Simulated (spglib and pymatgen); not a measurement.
## ScAlCO: one structure

```
ScAlCO
1.0
    3.24091     0.00000     0.00000
   -1.62045     2.80671     0.00000
    0.00000     0.00000    10.17230
Sc Al C O
2 2 2 2
Direct
  0.66667   0.33333   0.80386
  0.33333   0.66667   0.30386
  0.00000   0.00000   0.52044
  0.00000   0.00000   0.02044
  0.33333   0.66667   0.94225
  0.66667   0.33333   0.44225
  0.00000   0.00000   0.69676
  0.00000   0.00000   0.19676
```

**Question.** Compute the reciprocal basis b1, b2, b3 (a_i·b_j = 2π δ_ij).

**Answer.** rows in 1/Å:
```
1.9387  1.1193  0.0000
0.0000  2.2386  0.0000
0.0000  0.0000  0.6177
```

Zone volume 2.681 Å⁻³.

**Question.** How many irreducible k-points remain of a Γ-centred 8×8×3 mesh, with time reversal?

**Answer.** 20 of 192.

**Question.** Which high-symmetry points and path would a band plot use?

**Answer.** Several could match; the one computed here: the path of Hinuma et al. (seekpath, lattice type hP2): Γ–M, M–K, K–Γ, Γ–A, A–L, L–H, H–A, L–M, H–K.

```json
[
 {"point": "Γ", "k1": "0.0000", "k2": "0.0000", "k3": "0.0000"},
 {"point": "M", "k1": "0.5000", "k2": "0.0000", "k3": "0.0000"},
 {"point": "K", "k1": "0.3333", "k2": "0.3333", "k3": "0.0000"},
 {"point": "A", "k1": "0.0000", "k2": "0.0000", "k3": "0.5000"},
 {"point": "L", "k1": "0.5000", "k2": "0.0000", "k3": "0.5000"},
 {"point": "H", "k1": "0.3333", "k2": "0.3333", "k3": "0.5000"}
]
```

Structure: Materials Project mp-1080747, relaxed with DFT. Analysis: spglib and pymatgen, 0.01 Å.
